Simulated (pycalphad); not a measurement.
Effect of Cu content in Mg-Al-Cu

Computed with pycalphad from the COST 507 light-alloy database (1999), at 1 atm. The database dates from 1999; later assessments differ in places, in temperatures and in the compounds included. Phase fractions are per mole of atoms.

Task: One of these alloys has its liquidus at 571 °C, its solidus at 460 °C, and holds hcp 0.82, QPHASE 0.18 at 277 °C. Which?
A. Mg-10.34Al-2.2Cu (at.%)
B. Mg-10.34Al-3.3Cu (at.%)
C. Mg-10.34Al-0.55Cu (at.%)
D. Mg-10.34Al-1.65Cu (at.%)
E. Mg-10.34Al-1.1Cu (at.%)

Result: B, Mg-10.34Al-3.3Cu (at.%). The others: Mg-10.34Al-0.55Cu (at.%), liquidus 587, solidus 440; Mg-10.34Al-1.1Cu (at.%), liquidus 584, solidus 449; Mg-10.34Al-1.65Cu (at.%), liquidus 581, solidus 457; Mg-10.34Al-2.2Cu (at.%), liquidus 578, solidus 457

Database names, with the compositions (at.%) that they take in these runs: QPHASE: Al 44 Mg 37 Cu 19.
